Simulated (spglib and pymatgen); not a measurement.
## Pr5Ga3: a form to analyse

```yaml
crystal:
  lattice:
    - [-6.22837, 6.22837, 2.90928]
    - [6.22837, -6.22837, 2.90928]
    - [6.22837, 6.22837, -2.90928]
  atoms:
    - { symbol: Pr, position: [0.58406, 0.72236, 0.30642] }
    - { symbol: Pr, position: [0.41594, 0.27764, 0.69358] }
    - { symbol: Pr, position: [0.72236, 0.41594, 0.13830] }
    - { symbol: Pr, position: [0.27764, 0.58406, 0.86170] }
    - { symbol: Pr, position: [0.91594, 0.22236, 0.13830] }
    - { symbol: Pr, position: [0.08406, 0.77764, 0.86170] }
    - { symbol: Pr, position: [0.77764, 0.91594, 0.69358] }
    - { symbol: Pr, position: [0.22236, 0.08406, 0.30642] }
    - { symbol: Pr, position: [0.25000, 0.75000, 0.50000] }
    - { symbol: Pr, position: [0.75000, 0.25000, 0.50000] }
    - { symbol: Ga, position: [0.66207, 0.16207, 0.82414] }
    - { symbol: Ga, position: [0.33793, 0.83793, 0.17586] }
    - { symbol: Ga, position: [0.16207, 0.33793, 0.50000] }
    - { symbol: Ga, position: [0.83793, 0.66207, 0.50000] }
    - { symbol: Ga, position: [0.25000, 0.25000, 0.00000] }
    - { symbol: Ga, position: [0.75000, 0.75000, 0.00000] }
```

Determine the space group and list the independent atoms.

Tetragonal, point group 4/mmm, Pearson symbol tI32; the primitive cell holds 16 atoms. Sites, in one of the equivalent choices of origin:

Space group I4/mcm (No. 140); a = 12.4567 Å, b = 12.4567 Å, c = 5.8186 Å, α = 90.00°, β = 90.00°, γ = 90.00°

| atom | site | symmetry | x | y | z |
|---|---|---|---|---|---|
| Pr | 16k | m.. | 0.2224 | 0.0841 | 0.0000 |
| Pr | 4b | -42m | 0.0000 | 0.5000 | 0.2500 |
| Ga | 8h | m.2m | 0.1621 | 0.3379 | 0.0000 |
| Ga | 4a | 422 | 0.0000 | 0.0000 | 0.2500 |

Structure: Materials Project mp-1105805, relaxed with DFT. Analysis: spglib and pymatgen, 0.01 Å.
